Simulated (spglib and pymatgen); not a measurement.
Space group R-3, hexagonal axes (No. 148); a = 4.858 Å, b = 4.858 Å, c = 15.766 Å, α = 90.00°, β = 90.00°, γ = 120.00°

```tsv
atom	site	symmetry	x	y	z
Mg	3b	-3.	0.0000	0.0000	0.5000
Cd	3a	-3.	0.0000	0.0000	0.0000
C	6c	3.	0.0000	0.0000	0.2448
O	18f	1	0.4167	0.0521	0.0881
```

List all atoms of the conventional cell.

30 atoms, in fractional coordinates:

```tsv
atom	x	y	z
Mg	0.0000	0.0000	0.5000
Mg	0.3333	0.6667	0.1667
Mg	0.6667	0.3333	0.8333
Cd	0.0000	0.0000	0.0000
Cd	0.3333	0.6667	0.6667
Cd	0.6667	0.3333	0.3333
C	0.0000	0.0000	0.2448
C	0.0000	0.0000	0.7552
C	0.3333	0.6667	0.4219
C	0.3333	0.6667	0.9115
C	0.6667	0.3333	0.0885
C	0.6667	0.3333	0.5781
O	0.0312	0.7500	0.2452
O	0.0521	0.6354	0.9119
O	0.0833	0.3854	0.4214
O	0.2500	0.2812	0.2452
O	0.2812	0.0312	0.7548
O	0.3021	0.9167	0.4214
O	0.3646	0.4167	0.9119
O	0.3854	0.3021	0.5786
O	0.4167	0.0521	0.0881
O	0.5833	0.9479	0.9119
O	0.6146	0.6979	0.4214
O	0.6354	0.5833	0.0881
O	0.6979	0.0833	0.5786
O	0.7188	0.9688	0.2452
O	0.7500	0.7188	0.7548
O	0.9167	0.6146	0.5786
O	0.9479	0.3646	0.0881
O	0.9688	0.2500	0.7548
```

The structure is the DFT-relaxed one (GGA, GGA+U or r2SCAN) of Materials Project entry mp-1222080. By spglib and pymatgen, symprec 0.01 Å.
